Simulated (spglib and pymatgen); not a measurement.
Space group Fd-3m, origin choice 1 (No. 227); a = b = c = 7.5070 Å, α = β = γ = 90.00°

| atom | site | symmetry | x | y | z |
|---|---|---|---|---|---|
| Y | 8b | -43m | 0.5000 | 0.5000 | 0.5000 |
| Rh | 16c | .-3m | 0.1250 | 0.1250 | 0.1250 |

All Y atoms are moved by 0.15 Å along [001], the rest is kept.

Q: What space group results, and how do the sites split?

A: Tetragonal, point group 4mm (order 8, from 48), Pearson symbol tI12. (No energy is implied.) Sites in one of the equivalent settings:

Space group I4₁md (No. 109); a = 5.308 Å, b = 5.308 Å, c = 7.507 Å, α = 90.00°, β = 90.00°, γ = 90.00°

| atom | site | symmetry | x | y | z |
|---|---|---|---|---|---|
| Y | 4a | 2mm. | 0.0000 | 0.0000 | 0.4800 |
| Rh | 8b | .m. | 0.0000 | 0.2500 | 0.1250 |

Coordinates from mp-921 of the Materials Project (computed, not measured). (spglib and pymatgen; tolerance 0.01 Å.)
